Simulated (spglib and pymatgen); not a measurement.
```cif
data_Be2F12K2Lu2
_chemical_formula_sum 'K2 Lu2 Be2 F12'
_space_group_name_H-M_alt 'P21/m'
_space_group_IT_number 11
_space_group_name_Hall '-P 2yb'
_cell_length_a 6.39184
_cell_length_b 5.73175
_cell_length_c 7.00501
_cell_angle_alpha 90.000
_cell_angle_beta 113.123
_cell_angle_gamma 90.000
loop_
_atom_site_label
_atom_site_type_symbol
_atom_site_symmetry_multiplicity
_atom_site_Wyckoff_symbol
_atom_site_fract_x
_atom_site_fract_y
_atom_site_fract_z
_atom_site_occupancy
K1 K 2 e 0.07114 0.25000 0.20316 1
Lu1 Lu 2 e 0.39055 0.25000 0.82173 1
Be1 Be 2 e 0.23386 0.75000 0.46442 1
F1 F 4 f 0.76502 0.03081 0.40151 1
F2 F 2 e 0.55822 0.25000 0.59523 1
F3 F 4 f 0.32502 0.50106 0.03398 1
F4 F 2 e 0.00964 0.75000 0.26175 1
```

**Question.** How many optical modes are there at Γ, of which symmetry, and which show in IR and Raman spectra?

**Answer.** Point group 2/m, 18 atoms in the primitive cell, 54 modes. Γ = 16Ag + 11Bg + 11Au + 16Bu. Acoustic: Au + 2Bu. IR active: 10Au + 14Bu. Raman active: 16Ag + 11Bg. Silent: none. (Labels as in phonopy's character tables, standard setting.)

Structure: Materials Project mp-1211243, relaxed with DFT. (spglib and pymatgen; tolerance 0.01 Å.)
